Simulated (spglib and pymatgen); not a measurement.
The cell below is in an arbitrary setting: basis, origin, orientation and order of atoms are not standard.

```yaml
crystal:
  lattice:
    - [2.26384, -7.38376, -9.32506]
    - [-5.55794, 4.60347, -1.96825]
    - [0.65291, 4.17431, -6.17296]
  atoms:
    - { symbol: Ga, position: [0.59198, 0.95920, 0.67506] }
    - { symbol: Ga, position: [0.44900, 0.81602, 0.15046] }
    - { symbol: Ga, position: [0.94900, 0.98556, 0.98092] }
    - { symbol: Ga, position: [0.43720, 0.14134, 0.49292] }
    - { symbol: Ga, position: [0.58018, 0.61674, 0.34974] }
    - { symbol: Ga, position: [0.26459, 0.51159, 0.66279] }
    - { symbol: Ga, position: [0.09198, 0.79612, 0.83814] }
    - { symbol: Ga, position: [0.76459, 0.33802, 0.62846] }
    - { symbol: Ga, position: [0.93720, 0.63664, 0.66206] }
    - { symbol: Ga, position: [0.76459, 0.12907, 0.04531] }
    - { symbol: Ga, position: [0.26459, 0.09474, 0.87174] }
    - { symbol: Ga, position: [0.76459, 0.92117, 0.83741] }
    - { symbol: Ga, position: [0.08018, 0.44720, 0.51928] }
    - { symbol: Ga, position: [0.26459, 0.30369, 0.45489] }
    - { symbol: Ga, position: [0.59198, 0.29142, 0.00728] }
    - { symbol: Ga, position: [0.09198, 0.12834, 0.17036] }
    - { symbol: Ga, position: [0.93720, 0.30442, 0.32984] }
    - { symbol: Ga, position: [0.43720, 0.47356, 0.82514] }
    - { symbol: Rh, position: [0.01459, 0.04493, 0.57865] }
    - { symbol: Rh, position: [0.51459, 0.88783, 0.42155] }
    - { symbol: Rh, position: [0.51459, 0.54493, 0.07865] }
    - { symbol: Rh, position: [0.51459, 0.21638, 0.75010] }
    - { symbol: Rh, position: [0.01459, 0.71638, 0.25010] }
    - { symbol: Rh, position: [0.01459, 0.38783, 0.92155] }
    - { symbol: Tb, position: [0.76459, 0.46836, 0.16930] }
    - { symbol: Tb, position: [0.76459, 0.79718, 0.49812] }
    - { symbol: Tb, position: [0.26459, 0.96440, 0.33090] }
    - { symbol: Tb, position: [0.26459, 0.63558, 0.00208] }
```

Find the space group, the conventional cell and the occupied Wyckoff positions.

Orthorhombic, point group mmm, Pearson symbol oS56; the primitive cell holds 28 atoms. Sites, in one of the equivalent choices of origin:

Space group Cmcm (No. 63); a = 12.9378 Å, b = 7.5126 Å, c = 9.4954 Å, α = 90.00°, β = 90.00°, γ = 90.00°

| atom | site | symmetry | x | y | z |
|---|---|---|---|---|---|
| Tb | 8g | ..m | 0.3356 | 0.3336 | 0.2500 |
| Ga | 4c | m2m | 0.0000 | 0.1284 | 0.2500 |
| Ga | 16h | 1 | 0.1661 | 0.1685 | 0.0774 |
| Ga | 8f | m.. | 0.0000 | 0.6652 | 0.0656 |
| Ga | 8g | ..m | 0.1039 | 0.4413 | 0.2500 |
| Rh | 8e | 2.. | 0.3285 | 0.0000 | 0.0000 |
| Rh | 4a | 2/m.. | 0.0000 | 0.0000 | 0.0000 |

Coordinates from mp-1208547 of the Materials Project (computed, not measured). Analysis: spglib and pymatgen, 0.01 Å.
